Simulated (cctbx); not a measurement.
## Diagnosing a refinement

Cell a = 21.6640 Å, b = 6.1800 Å, c = 5.5810 Å, α = 90.00°, β = 91.82°, γ = 90.00°; space group C2/c (no. 15).

The data are simulated with cctbx, not measured: Ga Kα, λ = 1.3414 Å, to d = 0.83 Å, 50 % of the full sphere, strongest reflection 20000 counts, noise from counting, a 4 % proportional error and a noise floor of 4 counts (s.d.); no absorption.

An anisotropic refinement with weights 1/σ² prints:

```text
Rint 0.031, 86 unique reflections to 1.61 A
cycle     R1     wR2    GooF  max shift (A)
   1  0.0477  0.1839   7.573   0.05436
   4  0.0102  0.0228   0.940   0.00024
final R1 0.0102 wR2 0.0228 GooF 0.940  parameters 59  data/parameter 1.5
atom        x        y        z      Ueq    occ   su(xyz)  su(Uiso or U11)
Sn1    0.00000  0.32930  0.25000   0.0121  1.000  0.00022  0.0024
Mo1    0.62486  0.35626  0.21718   0.0253  1.000  0.00041  0.0034
Zn1    0.77909  0.35925  0.27421   0.0152  1.000  0.00055  0.0035
O1     0.81983  0.87715  0.57414   0.0253  1.000  0.00331  0.0126
O2     0.69598  0.84685  0.84391   0.0272  1.000  0.00295  0.0141  NPD
O3     0.56837  0.12552  0.11045   0.0343  1.000  0.00240  0.0116
O4     0.57869  0.40957  0.52817   0.0187  1.000  0.00277  0.0120  NPD
difference map: max 0.17 min -0.15 rms 0.05
Q1    0.1507  0.3247  0.4583    8    0.18  1.42 A from O1
Q2    0.0393  0.1891  0.9903    8    0.17  1.07 A from O4
Q3    0.0628  0.2153  0.2279    8    0.11  1.41 A from O4
Q4    0.1905  0.1792  0.2335    8    0.10  1.16 A from O1
Q5    0.0759  0.3343  0.9297    8    0.10  1.60 A from O4
Q6    0.0398  0.9785  0.3015    8    0.09  1.56 A from O4
```

**Question.** Can this result stand? If not, what is the likely fault?

Mend it. The fault: data cut at low resolution. Against the right model at the same level, R1 goes from 0.0189 to 0.0102 and GooF from 0.96 to 0.94 and O2 and O4 go non-positive-definite. The atoms are right, but there are too few data for the parameters: R1 flatters and the s.u.s grow. Data per parameter fall from 10.8 to 1.5.

The compound is Zn2SnMo2O8. The right model at the same level gives:

```text
Rint 0.033, 635 unique reflections to 0.83 A
cycle     R1     wR2    GooF  max shift (A)
   1  0.1216  0.3555   7.514   0.05372
   3  0.0189  0.0453   0.958   0.00025
final R1 0.0189 wR2 0.0453 GooF 0.958  parameters 59  data/parameter 10.8
atom        x        y        z      Ueq    occ   su(xyz)  su(Uiso or U11)
Sn1    0.00000  0.32902  0.25000   0.0135  1.000  0.00006  0.0002
Mo1    0.62489  0.35575  0.21675   0.0288  1.000  0.00007  0.0003
Zn1    0.77911  0.35954  0.27399   0.0175  1.000  0.00012  0.0003
O1     0.81964  0.87871  0.57663   0.0229  1.000  0.00059  0.0015
O2     0.69729  0.84897  0.84207   0.0332  1.000  0.00071  0.0022
O3     0.56789  0.12509  0.11319   0.0311  1.000  0.00065  0.0021
O4     0.57913  0.40772  0.52794   0.0261  1.000  0.00054  0.0017
difference map: max 0.59 min -0.59 rms 0.16
Q1    0.1168  0.2966  0.3905    8    0.61  1.73 A from O3
Q2    0.1737  0.3006  0.3756    8    0.54  1.15 A from O1
Q3    0.1307  0.1725  0.5886    8    0.53  0.75 A from Mo1
Q4    0.1894  0.3364  0.0419    8    0.51  1.14 A from O2
Q5    0.0414  0.1095  0.7927    8    0.51  1.53 A from O4
Q6    0.1987  0.1481  0.1907    8    0.48  1.38 A from O1
```

This is a model crystal, built by substitution and not relaxed, with assumed displacement parameters.

What the underlying runs cost (cctbx, Zn2SnMo2O8), all on 1 thread of Arm Neoverse V2, shared host:

| run | wall time |
| --- | --- |
| refinement | 0.43 s |
| refinement (altered settings) | 0.49 s |

[Middle refinement cycles are left out of these outputs.]

[Logs are printed without paths, hosts, clocks, repeated set-up lines and the standing remarks that a program may print on its own settings, such as how far it seeks lower states.]
